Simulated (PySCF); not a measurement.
Gas-phase reaction: Ag3Cl3 + 3 ICl = 3 AgI + 3 Cl2

Energies from PySCF, thermal terms from the rigid-rotor harmonic-oscillator model, ideal gas at 1 bar. † marks an energy on the PBE0/def2-TZVP geometry and frequencies; other levels use their own. MP2 and CCSD(T) freeze the core. All species are closed-shell singlets. Ag, I: scalar-relativistic def2 core potential, no spin-orbit coupling. MP2 isn't extrapolated to the basis-set limit. CCSD(T) isn't extrapolated to the basis-set limit.

```csv
level,"ΔH°(298 K), kJ"
BLYP/def2-TZVP†,471
CCSD(T)/def2-SVP†,588
HF/def2-TZVP†,393
M06-2X/def2-TZVP†,505
MP2/def2-SVP†,?
MP2/def2-TZVPP†,563
PBE/def2-TZVP†,?
PBE0/def2-QZVP†,515
PBE0/def2-TZVP,?
ωB97M-V/def2-TZVP†,?
```

**Question.** Complete the blanks.

**Answer.** 
- MP2/def2-SVP†, ΔH°(298 K), kJ: 606
- PBE/def2-TZVP†, ΔH°(298 K), kJ: 512
- PBE0/def2-TZVP, ΔH°(298 K), kJ: 506
- ωB97M-V/def2-TZVP†, ΔH°(298 K), kJ: 544
